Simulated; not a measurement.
Ge (diamond structure): (111) film, 4 layers, monohydride, cell Ge4H2. By PBE run with an electronic-structure code the gap is 0.56 eV, the top filled level lies 4.65 eV and the lowest empty one 4.09 eV under the vacuum level. Scalar-relativistic, no spin-orbit coupling.

Problem. What changes when each H of the ending is replaced by Cl and the atoms relax?

Solution. Cl: gap 0.28 eV, levels 5.98 and 5.70 eV under vacuum.
